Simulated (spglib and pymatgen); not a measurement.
NdMgAg: hexagonal, a = 7.7992 Å, b = 7.7992 Å, c = 4.2755 Å, α = 90.00°, β = 90.00°, γ = 120.00°.

Problem. Give the spacings of the planes (2 1 -2) and (-2 0 3) and the angle between them.

Solution. d(2 1 -2) = 1.639 Å, d(-2 0 3) = 1.313 Å, angle between normals 160.4°; both lie in the zone [3 -2 2].

Problem. Give the spacings of the planes (212) and (3 -2 -1) and the angle between them.

Solution. d(212) = 1.639 Å, d(3 -2 -1) = 2.192 Å, angle between normals 96.7°; both lie in the zone [3 8 -7].

Problem. Give the spacings of the planes (-1 3 -1) and (013) and the angle between them.

Solution. d(-1 3 -1) = 2.192 Å, d(013) = 1.394 Å, angle between normals 109.5°; both lie in the zone [10 3 -1].

Coordinates from mp-1209825 of the Materials Project (computed, not measured). (spglib and pymatgen; tolerance 0.01 Å.)
